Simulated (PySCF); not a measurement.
BeF, SMILES [Be+][F], charge +1.

The structure is a stationary point at PBE0-D3(BJ)/def2-TZVPD. The multiplicity is an assumed one; other spin states were not compared.

Level of theory: PySCF with PBE/def2-TZVPD.

Computed frontier levels, gap, dipole moment and polarisability:
```json
{
 "highest_occupied_level": "-17.46 eV",
 "lowest_empty_level": "-12.06 eV",
 "orbital_gap": "5.40 eV",
 "dipole_moment_about_the_centre_of_nuclear_charge": "7.47 D",
 "mean_static_polarisability": "7.9 bohr³ (1.17 Å³)",
 "polarisability_principal_values": "7.4, 7.4, 8.9 bohr³"
}
```
